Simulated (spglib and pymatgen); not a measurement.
## SiH8(NF3)2 in P6₃mc

```cif
data_H16F12N4Si2
_chemical_formula_sum 'Si2 H16 N4 F12'
_space_group_name_H-M_alt 'P63mc'
_space_group_IT_number 186
_space_group_name_Hall 'P 6c -2c'
_cell_length_a 5.93893
_cell_length_b 5.93893
_cell_length_c 9.62094
_cell_angle_alpha 90.000
_cell_angle_beta 90.000
_cell_angle_gamma 120.000
loop_
_atom_site_label
_atom_site_type_symbol
_atom_site_symmetry_multiplicity
_atom_site_Wyckoff_symbol
_atom_site_fract_x
_atom_site_fract_y
_atom_site_fract_z
_atom_site_occupancy
Si1 Si 2 b 0.33333 0.66667 0.24810 1
H1 H 6 c 0.18920 0.09460 0.04640 1
H2 H 6 c 0.57220 0.14440 0.40470 1
H3 H 2 a 0.00000 0.00000 0.18830 1
H4 H 2 b 0.66667 0.33333 0.26290 1
N1 N 2 a 0.00000 0.00000 0.08130 1
N2 N 2 b 0.66667 0.33333 0.36980 1
F1 F 6 c 0.19635 0.39270 0.35270 1
F2 F 6 c 0.05960 0.52980 0.14610 1
```

Decompose the zone-centre vibrations into irreducible representations and say which are IR or Raman active.

Point group 6mm, 34 atoms in the primitive cell, 102 modes. Γ = 13A1 + 4A2 + 13B1 + 4B2 + 17E1 + 17E2. Acoustic: A1 + E1. IR active: 12A1 + 16E1. Raman active: 12A1 + 16E1 + 17E2. Silent: 4A2 + 13B1 + 4B2. (Labels as in phonopy's character tables, standard setting.)

Structure: Materials Project mp-759722, relaxed with DFT. (spglib and pymatgen; tolerance 0.01 Å.)
